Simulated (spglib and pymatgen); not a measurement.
**Nb$_{9}$PO$_{25}$: a form to analyse**

```cif
data_Nb18O50P2
_chemical_formula_sum 'Nb18 P2 O50'
_space_group_name_H-M_alt 'C2'
_space_group_IT_number 5
_space_group_name_Hall 'C 2y'
_cell_length_a 22.31194
_cell_length_b 3.86884
_cell_length_c 15.77731
_cell_angle_alpha 90.000
_cell_angle_beta 134.997
_cell_angle_gamma 90.000
loop_
_atom_site_label
_atom_site_type_symbol
_atom_site_symmetry_multiplicity
_atom_site_Wyckoff_symbol
_atom_site_fract_x
_atom_site_fract_y
_atom_site_fract_z
_atom_site_occupancy
Nb1 Nb 4 c 0.16960 0.50380 0.28250 1
Nb2 Nb 4 c 0.38710 0.49460 0.05680 1
Nb3 Nb 2 b 0.50000 0.54240 0.50000 1
Nb4 Nb 4 c 0.39030 0.49270 0.60850 1
Nb5 Nb 4 c 0.28170 0.50500 0.17200 1
P1 P 2 a 0.00000 0.24940 0.00000 1
O1 O 4 c 0.15460 0.99040 0.29910 1
O2 O 4 c 0.35560 0.00800 0.01020 1
O3 O 4 c 0.21900 0.50970 0.22890 1
O4 O 4 c 0.49010 0.48840 0.20910 1
O5 O 4 c 0.04920 0.46660 0.11400 1
O6 O 4 c 0.06480 0.03220 0.01560 1
O7 O 4 c 0.11310 0.49050 0.36090 1
O8 O 4 c 0.24780 0.00770 0.13470 1
O9 O 4 c 0.27920 0.48110 0.45420 1
O10 O 4 c 0.32500 0.51700 0.10430 1
O11 O 4 c 0.05270 0.00160 0.43660 1
O12 O 4 c 0.11610 0.00470 0.66880 1
O13 O 2 b 0.50000 0.01330 0.50000 1
```

Q: Compute the powder pattern for Cu Kα radiation (λ = 1.54184 Å).

A: Simulated powder pattern, Cu Kα, λ = 1.54184 Å (kinematic, ideal powder, no thermal factors, no anomalous dispersion; the 30 strongest lines at most, above 1 %, up to 2θ = 90°):

| 2θ (°) | I/Imax (%) | hkl |
|---|---|---|
| 7.92 | 4.7 | (001)+(-2 0 1) |
| 11.22 | 6.2 | (-2 0 2)+(200) |
| 17.78 | 34 | (201)+(-4 0 3) |
| 22.54 | 4.6 | (400)+(-4 0 4) |
| 23.68 | 51 | (110)+(-1 1 1) |
| 25.24 | 100 | (-6 0 4)+(202) |
| 26.27 | 23 | (-3 1 2)+(111) |
| 28.85 | 6.6 | (-6 0 1)+(-4 0 5) |
| 30.85 | 48 | (112)+(-5 1 3) |
| 32.92 | 16 | (-5 1 4)+(311) |
| 36.00 | 17 | (-4 0 6)+(-8 0 2) |
| 36.75 | 9.1 | (510)+(-5 1 5) |
| 38.55 | 9.9 | (-7 1 2)+(-3 1 5) |
| 41.93 | 6.7 | (-5 1 6)+(-7 1 1) |
| 43.69 | 25 | (403)+(-10 0 7) |
| 46.97 | 17 | (020) |
| 49.71 | 9.9 | (-2 0 7)+(-12 0 5) |
| 50.61 | 5.6 | (221)+(-4 2 3) |
| 51.83 | 5.3 | (-12 0 8)+(404) |
| 52.40 | 25 | (314)+(-11 1 7) |
| 52.52 | 4.5 | (-10 0 1)+(-8 0 9) |
| 54.07 | 19 | (222)+(-6 2 4) |
| 55.11 | 7.1 | (-11 1 8)+(513) |
| 57.74 | 17 | (910)+(-9 1 9) |
| 58.50 | 4.7 | (-2 0 8)+(-14 0 6) |
| 59.02 | 9.5 | (-13 1 6)+(-1 1 7) |
| 60.57 | 6.8 | (-4 2 6)+(-8 2 2) |
| 66.08 | 13 | (423)+(-10 2 7) |
| 70.79 | 7.5 | (-12 2 5)+(-2 2 7) |
| 74.55 | 11 | (-15 1 4)+(-7 1 11) |

Coordinates from mp-1220604 of the Materials Project (computed, not measured). Worked out with spglib and pymatgen to 0.01 Å.
